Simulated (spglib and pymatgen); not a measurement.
Total pair distribution g(r) of the ideal crystal, all pairs weighted alike, broadened by a Gaussian of σ = 0.08 Å:

(r (Å), g(r)): (1.8, 0.00); (1.9, 0.01); (2.0, 0.19); (2.1, 1.33); (2.2, 2.92); (2.3, 2.81); (2.4, 1.55); (2.5, 0.65); (2.6, 0.24); (2.7, 0.41); (2.8, 0.28); (2.9, 0.21); (3.0, 0.61); (3.1, 1.88); (3.2, 2.45); (3.3, 1.60); (3.4, 1.68); (3.5, 2.36); (3.6, 1.21); (3.7, 0.54); (3.8, 0.65); (3.9, 0.76); (4.0, 0.95); (4.1, 1.44); (4.2, 1.30); (4.3, 0.70); (4.4, 0.42); (4.5, 0.42); (4.6, 0.74); (4.7, 0.73); (4.8, 0.33); (4.9, 0.33); (5.0, 0.66); (5.1, 1.12); (5.2, 1.43); (5.3, 1.57); (5.4, 1.71); (5.5, 1.68); (5.6, 1.08); (5.7, 0.73); (5.8, 0.82); (5.9, 1.26); (6.0, 1.31)

Q: To which candidate does the pair distribution belong?
A. TlAuO2, P6₃/mmc (No. 194), a = b = 3.4760 Å, c = 12.5209 Å, α = β = 90.00°, γ = 120.00°
B. CsTl3O5, Pnma (No. 62), a = 10.2633 Å, b = 3.5236 Å, c = 17.3401 Å, α = β = γ = 90.00°
C. TlB3O5, C2/c (No. 15), a = 9.9634 Å, b = 8.8534 Å, c = 9.1216 Å, α = γ = 90.00°, β = 103.50°
D. TlAuO2, R-3m, hexagonal axes (No. 166), a = b = 3.4742 Å, c = 18.7756 Å, α = β = 90.00°, γ = 120.00°

A: B, CsTl3O5, Pnma (No. 62), a = 10.2633 Å, b = 3.5236 Å, c = 17.3401 Å, α = β = γ = 90.00°

Other candidates: TlAuO2, DFT-relaxed, Materials Project mp-997008; TlB3O5, DFT-relaxed, Materials Project mp-1194874; TlAuO2, DFT-relaxed, Materials Project mp-996981.

Coordinates from mp-1213568 of the Materials Project (computed, not measured). Worked out with spglib and pymatgen to 0.01 Å.
